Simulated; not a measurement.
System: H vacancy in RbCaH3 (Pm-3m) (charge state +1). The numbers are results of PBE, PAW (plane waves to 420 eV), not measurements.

Settings: 40 host sites, the relaxed PBE lattice, a 2×2×2 k-point mesh shifted by half a step, smearing 0.01 eV, spin-restricted, no image-charge correction. No zero-point or tunnelling terms. The charge state is imposed; whether it is stable for some Fermi level was not computed. Forms of the defect that were not tried may lie lower.

The step: a nearby H atom hops onto the vacant site. Atoms about the jump, Cartesian Å from the middle of the jump, before and after:

| atom | x0 | y0 | z0 | x1 | y1 | z1 |
|---|---|---|---|---|---|---|
| H1 | 1.03 | -1.03 | 0.00 | -1.03 | 1.03 | 0.00 |
| Ca2 | -1.19 | -1.34 | 0.00 | -1.34 | -1.19 | 0.00 |
| Rb3 | 1.17 | 1.08 | 2.36 | 1.08 | 1.17 | 2.36 |
| Rb4 | 1.17 | 1.08 | -2.36 | 1.08 | 1.17 | -2.36 |
| H5 | -1.19 | -1.02 | -2.22 | -1.02 | -1.20 | -2.22 |
| H6 | -1.19 | -1.03 | 2.22 | -1.03 | -1.19 | 2.22 |
| H7 | 1.03 | 3.18 | 0.00 | 1.08 | 3.34 | -0.01 |
| H8 | 3.35 | 1.08 | 0.00 | 3.18 | 1.03 | 0.00 |
| Ca9 | -1.19 | 3.50 | 0.00 | -1.16 | 3.35 | 0.00 |
| Ca10 | 3.34 | -1.16 | 0.00 | 3.50 | -1.19 | 0.00 |

Question: Give the saddle-point geometry and the barrier.

Answer: 
```csv
atom,x,y,z
H1,0.22,0.22,0.00
Ca2,-1.31,-1.32,-0.01
Rb3,1.14,1.14,2.41
Rb4,1.14,1.14,-2.42
H5,-1.30,-1.31,-2.26
H6,-1.31,-1.32,2.24
H7,1.12,3.42,0.00
H8,3.43,1.12,0.00
Ca9,-1.09,3.39,-0.01
Ca10,3.39,-1.09,-0.01
```
It lies 0.30 eV above the start and 0.30 eV above the end. The program found a first-order saddle point.
